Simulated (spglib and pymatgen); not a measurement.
This cell was written in a non-standard basis with a shifted origin.

```yaml
crystal:
  lattice:
    - [-3.22737, 11.85912, -11.84192]
    - [6.28536, -18.42230, 4.43579]
    - [-0.11123, -16.86325, 7.74043]
  atoms:
    - { symbol: Br, position: [0.81740, 0.29081, 0.79696] }
    - { symbol: Br, position: [0.77160, 0.03821, 0.33086] }
    - { symbol: Br, position: [0.21030, 0.79081, 0.02446] }
    - { symbol: Br, position: [0.44590, 0.79081, 0.76006] }
    - { symbol: Br, position: [0.89960, 0.54341, 0.45366] }
    - { symbol: Br, position: [0.87950, 0.79081, 0.02446] }
    - { symbol: Br, position: [0.35990, 0.29081, 0.17716] }
    - { symbol: Br, position: [0.89960, 0.03821, 0.95886] }
    - { symbol: Br, position: [0.40200, 0.05491, 0.61746] }
    - { symbol: Br, position: [0.55380, 0.54341, 0.45366] }
    - { symbol: Br, position: [0.29010, 0.29081, 0.60736] }
    - { symbol: Br, position: [0.96550, 0.29081, 0.60736] }
    - { symbol: Br, position: [0.11510, 0.79081, 0.76006] }
    - { symbol: Br, position: [0.55380, 0.03821, 0.95886] }
    - { symbol: Br, position: [0.42580, 0.03821, 0.33086] }
    - { symbol: Br, position: [0.77160, 0.54341, 0.82566] }
    - { symbol: Br, position: [0.92340, 0.52671, 0.16706] }
    - { symbol: Br, position: [0.50800, 0.29081, 0.98756] }
    - { symbol: Br, position: [0.42580, 0.54341, 0.82566] }
    - { symbol: Br, position: [0.03530, 0.29081, 0.17716] }
    - { symbol: Br, position: [0.92340, 0.05491, 0.63886] }
    - { symbol: Br, position: [0.40200, 0.52671, 0.14566] }
    - { symbol: Cs, position: [0.40260, 0.79081, 0.38216] }
    - { symbol: Cs, position: [0.92280, 0.79081, 0.40236] }
    - { symbol: Nb, position: [0.16270, 0.49691, 0.18616] }
    - { symbol: Nb, position: [0.90570, 0.29081, 0.27356] }
    - { symbol: Nb, position: [0.16270, 0.08471, 0.59836] }
    - { symbol: Nb, position: [0.66270, 0.08471, 0.59836] }
    - { symbol: Nb, position: [0.41970, 0.29081, 0.51096] }
    - { symbol: Nb, position: [0.64310, 0.29081, 0.51096] }
    - { symbol: Nb, position: [0.68230, 0.29081, 0.27356] }
    - { symbol: Nb, position: [0.66270, 0.49691, 0.18616] }
```

Determine the space group and list the independent atoms.

Orthorhombic, point group mmm, Pearson symbol oP32; the primitive cell holds 32 atoms. Sites, in one of the equivalent choices of origin:

Space group Pmma (No. 51); a = 17.0671 Å, b = 7.3667 Å, c = 7.2808 Å, α = 90.00°, β = 90.00°, γ = 90.00°

```json
[
 {"atom": "Cs", "site": "2f", "symmetry": "mm2", "x": "0.2500", "y": "0.5000", "z": "0.5101"},
 {"atom": "Nb", "site": "4i", "symmetry": ".m.", "x": "0.1383", "y": "0.0000", "z": "0.1187"},
 {"atom": "Nb", "site": "4g", "symmetry": ".2.", "x": "0.0000", "y": "0.2061", "z": "0.0000"},
 {"atom": "Br", "site": "4j", "symmetry": ".m.", "x": "0.5846", "y": "0.5000", "z": "0.1322"},
 {"atom": "Br", "site": "4i", "symmetry": ".m.", "x": "0.5877", "y": "0.0000", "z": "0.2151"},
 {"atom": "Br", "site": "8l", "symmetry": "1", "x": "0.0771", "y": "0.2526", "z": "0.3140"},
 {"atom": "Br", "site": "2e", "symmetry": "mm2", "x": "0.2500", "y": "0.0000", "z": "0.4047"},
 {"atom": "Br", "site": "4k", "symmetry": "m..", "x": "0.7500", "y": "0.2359", "z": "0.0107"}
]
```

The structure is the DFT-relaxed one (GGA, GGA+U or r2SCAN) of Materials Project entry mp-569853. Analysis: spglib and pymatgen, 0.01 Å.
